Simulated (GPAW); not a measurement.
## Parameter sweep on SnTe₃ (Fm-3m, 4 atoms in the cell)

```
SnTe3
1.0
    0.00000     3.94694     3.94694
    3.94694     0.00000     3.94694
    3.94694     3.94694     0.00000
Sn Te
1 3
Cartesian
  0.00000   0.00000   0.00000
  1.97347   1.97347   1.97347
  5.92041   5.92041   5.92041
  3.94694   3.94694   3.94694
```

Base run A: LDA (Perdew-Wang 92), GPAW PAW datasets LDA (gpaw-data 1.0.1) in GPAW, self-consistent single point.

Its settings: mode = pw; ecut = 550 eV; xc = LDA; kpts = 7 7 7; mesh shift (steps) = 0 0 0; occupations.name = fermi-dirac; occupations.width = 0.1 eV; nbands = -12; convergence.density = 1e-05 e/electron; convergence.energy = 1e-05 eV/electron; symmetry.symmorphic = false; symmetry.tolerance = 0.0005; maxiter = 150.

The starting cell comes from a database of computed structures (which also holds hypothetical and non-ambient phases and stackings), without a prior relaxation at this level. Its lattice was rescaled by a random factor within 2.5 % of one. In the base run, with a pressure of about -6 GPa the cell is away from its equilibrium volume at this level. The run gives no clean gap (levels at the Fermi energy touch, overlap or are partly filled at this smearing), which alone does not show that the compound is a metal.

ΔF is the free energy per atom less that of run A. 

Run A gave: pressure (GPa) -6.43; iterations 24; rough core time (s) 40.

Runs:
- B: symmetry.symmorphic: false → default
- C: symmetry.tolerance: 0.0005 → default
- D: symmetry.symmorphic: false → default; symmetry.tolerance: 0.0005 → default; symmetry.point_group: default → false
- E: symmetry.symmorphic: false → default; symmetry.tolerance: 0.0005 → default; symmetry: default → off

Question: Which runs reach the base run's state, and which is quickest in iterations?

Answer: Runs B, C, D, E gave the same state as A (within 1 meV/atom). The fewest iterations to that state were 24 (A, B, C); the most were 27.

```csv
run,ΔF (meV/atom),pressure (GPa),iterations,rough core time (s)
A,0.00,-6.43,24,40
B,0.00,-6.43,24,60
C,0.00,-6.43,24,60
D,0.00,-6.43,25,400
E,0.00,-6.43,27,800
```
